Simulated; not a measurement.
Space group Pm-3m (No. 221); a = b = c = 3.923 Å, α = β = γ = 90.00°

| atom | site | symmetry | x | y | z |
|---|---|---|---|---|---|
| Li | 1a | m-3m | 0.0000 | 0.0000 | 0.0000 |
| Ta | 1b | m-3m | 0.5000 | 0.5000 | 0.5000 |
| O | 3c | 4/mm.m | 0.0000 | 0.5000 | 0.5000 |

**Question.** Compute the powder pattern for Cu Kα radiation (λ = 1.54184 Å).

**Answer.** Simulated powder pattern, Cu Kα, λ = 1.54184 Å (kinematic, ideal powder, no thermal factors, no anomalous dispersion; the 30 strongest lines at most, above 1 %, up to 2θ = 90°):

| 2θ (°) | I/Imax (%) | hkl |
|---|---|---|
| 22.67 | 100 | (100) |
| 32.27 | 64 | (110) |
| 39.80 | 14 | (111) |
| 46.28 | 22 | (200) |
| 52.13 | 43 | (210) |
| 57.55 | 27 | (211) |
| 67.53 | 14 | (220) |
| 72.25 | 20 | (221)+(300) |
| 76.84 | 12 | (310) |
| 81.35 | 7.1 | (311) |
| 85.80 | 4.8 | (222) |

Cell and atoms are relaxed ones (HSE06, not spin-polarised, no dispersion term). The cell is a decorated prototype, which may or may not be a known phase. Worked out with spglib and pymatgen to 0.01 Å.
